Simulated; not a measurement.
A user runs the unnamed code on a (100) slab of SrZrSe3 (parent structure as set up here; 10 atoms in the cell) and asks whether the run is sound. The aim is a self-consistent single point with DFT, PBE, plane waves, default PAW files.

Cell that was meant: a = 5.1656 Å, b = 5.1656 Å, c = 19.6279 Å, α = 90.00°, β = 90.00°, γ = 90.00°.

Part of the input:

Input for the unnamed code:
```yaml
    - { symbol: Se, position: [0.500000, 0.000000, 0.564773] }
    - { symbol: Se, position: [0.000000, 0.500000, 0.564773] }
basis:
  ecutwfc: 50
kpoints:
  mp_grid:
    grid: [4, 4, 1]
```

Log, with long lists cut:

```
   [... lines left out ...]
Bands: 84, of which v1, the nominal top of the filled ones, is band 70 counted from 1 (69 counted from 0)
Symmetry: 8 space group operations
Space group: P4mm (ITA 99), of the structure as read, at distance tolerance 8.1e-5 Å
k-points: 6 of 16
Initial density: superposition of atomic densities (neutral atoms: chi_scale 0, normalization atom), corrected by the library's trained network
Initial wavefunctions: pseudopotential atomic-orbital guess
Eigensolver: davidson
Functional: x = pbe(κ = 0.804, μ = 0.2195149727645171), c = pbe(β = 0.06672455060314922)
SCF iter   1: F=—  HF=-44683.849504 eV  |F-HF|=—  |Δ(HF+E_count)|=         —  Δρ=1.20e0  dr2=7.05e3  ethr=1.77e-3  ⟨swp⟩=11.5  Hψ=2792  notcnv=0
all-band conjugate gradients solve this SCF's bands
preconditioner: auto → LDOS
SCF iter   2: F=—  HF=-39750.528106 eV  |F-HF|=—  |Δ(HF+E_count)|=    4.93e3  S|Δr|=    0.00e0  Δρ=2.31e-1  dr2=7.08e2  ethr=1.77e-3  ⟨swp⟩=18.2  Hψ=5534  notcnv=0  defer=23
   [... lines left out ...]
SCF iter  15: F=—  HF=-39365.863494 eV  |F-HF|=—  |Δ(HF+E_count)|=   2.03e-5  S|Δr|=    0.00e0  Δρ=2.64e-5  dr2=4.25e-6  ethr=2.00e-8  ⟨swp⟩=3.0  Hψ=855  notcnv=0  defer=34
SCF iter  16: F=—  HF=-39365.863493 eV  |F-HF|=—  |Δ(HF+E_count)|=   1.07e-6  S|Δr|=    0.00e0  Δρ=6.83e-6  dr2=3.49e-7  ethr=3.03e-9  ⟨swp⟩=3.0  Hψ=879  notcnv=0  defer=34
SCF iter  17: F=-39365.863493 eV  HF=-39365.863493 eV  |F-HF|=2.30e-8  |Δ(HF+E_count)|=   8.65e-8  S|Δr|=    0.00e0  Δρ=1.82e-6  dr2=3.67e-8  ethr=7.14e-11  ⟨swp⟩=28.3  Hψ=4118  notcnv=0
SCF 1 converged in 17 iterations: F = -39365.863493 eV  dr2 = 3.67e-8
Stability not checked (fill_not_monotonic)
Free energy (F): -39365.863493 eV
Internal energy: -39365.854167 eV  (E = F + TS)
E sigma→0 (E₀):  -39365.860384 eV
Entropy (-TS):   -0.009326 eV (-0.933 meV/atom)
Fermi energy:    -8.916358 eV
--- Forces (eV/Å), atoms counted from 1 ---
  atom   1  Sr    -0.00000000     0.00000000    -0.04809732
  atom   2  Sr    -0.00000000     0.00000000     2.05328602
  atom   3  Zr     0.00000000     0.00000000    -8.40790445
   [... lines left out ...]
  atom  10  Se     0.00000000     0.00000000    -0.31729539
--- Stress (GPa, compression-positive) ---
     -112.571984       0.000000       0.000000
        0.000000    -112.571984       0.000000
        0.000000       0.000000     -94.339928
  P = ⅓ Tr σ = -106.4946 GPa (-1064.946 kbar)
  The stress holds the Pulay correction. Without it, at fixed plane waves, as pw.x and ABINIT print it: P = -3415.3964 GPa
```

Is this run sound? If not, what is wrong?

The run is not sound. The fault is this: a cutoff meant in Ry typed as a bare number, read as eV. A bare number is read in the key's own unit, and eV, Ry (13.6 eV) and Ha (27.2 eV) lie far apart, so the setting ends up far from the one that was meant. To fix it, convert the value to the unit that the key expects. The run converged in 17 iterations without an error; against the sound input the free energy rises by 892 eV/atom and the largest force goes from 2.214 to 13.99 eV/Å.

An input that runs soundly differs in these lines (not the only fix; some lines may just follow from the change or write a value another way):
```diff
-  ecutwfc: 50
+  ecutwfc: 420.0
```

With that input, the run converged in 9 iterations: free energy E − TS (on the zero of these files) -48283.1047 eV; Fermi level (on the code's own zero) 3.13 eV; pressure averaged over the cell with its vacuum 0.71 GPa; largest force (vector length) 2.214 eV/Å (DFT, PBE, plane waves, default PAW files).

On the sound input: the starting cell was generated: these elements placed on a structure prototype, without a prior relaxation; it need not be a known phase or ordering of this composition. The slab is cut from that crystal, and its faces are unrelaxed. Its lattice was rescaled in the plane by a random factor within 2.5 % of one. Spin polarisation is off, though cut faces can carry moments; the slab shows no gap. The two faces of this cut differ, and no dipole correction was used. Forces in this geometry exceed 1 eV/Å.
